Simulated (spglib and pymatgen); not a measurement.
```cif
data_Na4O8Pr4
_chemical_formula_sum 'Na4 Pr4 O8'
_space_group_name_H-M_alt 'I41/amd :1'
_space_group_IT_number 141
_space_group_name_Hall 'I 4bw 2bw -1bw'
_cell_length_a 4.76998
_cell_length_b 4.76998
_cell_length_c 11.14024
_cell_angle_alpha 90.000
_cell_angle_beta 90.000
_cell_angle_gamma 90.000
loop_
_atom_site_label
_atom_site_type_symbol
_atom_site_symmetry_multiplicity
_atom_site_Wyckoff_symbol
_atom_site_fract_x
_atom_site_fract_y
_atom_site_fract_z
_atom_site_occupancy
Na1 Na 4 b 0.00000 0.00000 0.50000 1
Pr1 Pr 4 a 0.00000 0.00000 0.00000 1
O1 O 8 e 0.00000 0.00000 0.21836 1
```

### Question
List the strongest reflections for neutron radiation (λ = 1.5401 Å).

### Answer
Simulated powder pattern, neutron, λ = 1.5401 Å (kinematic, ideal powder, no thermal factors, coherent scattering alone; the 30 strongest lines at most, above 1 %, up to 2θ = 90°):

```
2θ (°)  d (Å)  I/Imax (%)    hkl
------  -----  ----------  -----
20.23   4.385         8.7  (101)
30.47   2.930          12  (103)
30.96   2.885         4.5  (112)
32.10   2.785          46  (004)
37.67   2.385         100  (200)
43.13   2.095         4.2  (211)
44.85   2.019          21  (105)
49.20   1.850         9.9  (213)
50.31   1.812          82  (204)
54.34   1.686          53  (220)
56.51   1.627         3.9  (116)
59.97   1.541          26  (215)
61.34   1.510          12  (107)
63.58   1.462         3.3  (303)
63.86   1.456         2.6  (312)
64.53   1.443          56  (224)
67.14   1.393         3.1  (008)
71.77   1.314         1.9  (321)
73.02   1.294          10  (305)
74.27   1.276          19  (217)
76.33   1.246         5.2  (323)
79.64   1.203          10  (208)
79.99   1.198          12  (109)
80.44   1.192          31  (400)
82.26   1.171         4.8  (316)
84.01   1.151         1.6  (411)
85.21   1.138          17  (325)
86.41   1.125         8.1  (307)
88.40   1.105         4.5  (413)
89.25   1.096          38  (404)
```

Structure: Materials Project mp-8470, relaxed with DFT. Analysis: spglib and pymatgen, 0.01 Å.
